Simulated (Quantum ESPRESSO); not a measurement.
Cs₂KYCl₆: field gradients at the nuclei

```
CELL_PARAMETERS angstrom
      0.00000     5.67746     5.67746
      5.67746     0.00000     5.67746
      5.67746     5.67746     0.00000
ATOMIC_POSITIONS crystal
  K  0.50000 0.50000 0.50000
  Cs 0.75000 0.75000 0.75000
  Cs 0.25000 0.25000 0.25000
  Y  0.00000 0.00000 0.00000
  Cl 0.76708 0.23292 0.23292
  Cl 0.23292 0.76708 0.76708
  Cl 0.23292 0.76708 0.23292
  Cl 0.76708 0.23292 0.76708
  Cl 0.23292 0.23292 0.76708
  Cl 0.76708 0.76708 0.23292
```
The cell comes from the Materials Project (a computed structure). It is Cs2KYCl6 in Fm-3m; whether this form has been observed was not checked. Stability against distortions was not tested. The run has no spin polarisation.

Computed: field gradients by a PBE PAW density (pw.x of a modified build of Quantum ESPRESSO, JTH datasets) with the all-electron reconstruction of Petrilli and co-workers, 25 Ha, k-mesh 4×4×4 through Γ.

```
site                          site symmetry  Vzz (10²¹ V/m²)   η_Q  ∣C_Q∣ (MHz)
----------------------------  -------------  ---------------  ----  -----------
K (atom 1)                             m-3m                0     –      0 (³⁹K)
Cs (atoms 2, 3)                        -43m                0     –    0 (¹³³Cs)
Y (atom 4)                             m-3m                0     –            –
Cl (atoms 5, 6, 7, 8, 9, 10)            4mm             3.26  0.00  6.43 (³⁵Cl)
```

Quadrupole moments taken as inputs (sizes, barn, from the tables of PySCF and pymatgen): ³⁹K 0.0585, ¹³³Cs 0.00343, ³⁵Cl 0.0817.

Convention: |Vzz| is the largest principal value, η_Q = (Vxx − Vyy)/Vzz, |C_Q| = |eQVzz/h|. Cores are frozen. Against all-electron runs on small test molecules, this scheme's |Vzz| missed by −3 to −9 % on Cl.
